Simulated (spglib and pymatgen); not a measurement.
## Y2MnCoO6 structure problem

Space group P2₁/c (No. 14); a = 5.2258 Å, b = 5.5721 Å, c = 9.0974 Å, α = 90.00°, β = 124.75°, γ = 90.00°

| atom | site | symmetry | x | y | z |
|---|---|---|---|---|---|
| Y | 4e | 1 | 0.2298 | 0.9267 | 0.2496 |
| Mn | 2b | -1 | 0.5000 | 0.5000 | 0.5000 |
| Co | 2c | -1 | 0.0000 | 0.0000 | 0.5000 |
| O | 4e | 1 | 0.6367 | 0.0343 | 0.2430 |
| O | 4e | 1 | 0.8495 | 0.1865 | 0.0512 |
| O | 4e | 1 | 0.2636 | 0.2082 | 0.4441 |

Problem. Treat the ions as point charges Y +3, Mn +4, Co +2, O -2: what are the Madelung potentials and the lattice sum per formula unit?

Solution. Ewald energy -350.91 eV per Y2MnCoO6 (-33858 kJ/mol). Potentials: Y (4e) -30.31 V, Mn (2b) -45.28 V, Co (2c) -27.56 V, O (4e at 0.637, 0.034, 0.243) 23.92 V, O (4e at 0.849, 0.187, 0.051) 23.62 V, O (4e at 0.264, 0.208, 0.444) 23.40 V (zero of potential: the cell average). This is the point-charge term alone, without repulsion, polarisation or covalency.

Coordinates from mp-1189894 of the Materials Project (computed, not measured). (spglib and pymatgen; tolerance 0.01 Å.)
